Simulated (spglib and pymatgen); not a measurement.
Space group I4/mcm (No. 140); a = b = 6.084 Å, c = 4.966 Å, α = β = γ = 90.00°

| atom | site | symmetry | x | y | z |
|---|---|---|---|---|---|
| Ta | 8h | m.2m | 0.1613 | 0.3387 | 0.0000 |
| Co | 4a | 422 | 0.0000 | 0.0000 | 0.2500 |

### Question
How many optical modes are there at Γ, of which symmetry, and which show in IR and Raman spectra?

### Answer
Point group 4/mmm, 6 atoms in the primitive cell, 18 modes. Γ = A1g + 2A2g + B1g + B2g + 2Eg + 2A2u + B1u + 3Eu. Acoustic: A2u + Eu. IR active: A2u + 2Eu. Raman active: A1g + B1g + B2g + 2Eg. Silent: 2A2g + B1u. (Labels as in phonopy's character tables, standard setting.)

The structure is the DFT-relaxed one (GGA, GGA+U or r2SCAN) of Materials Project entry mp-574. (spglib and pymatgen; tolerance 0.01 Å.)
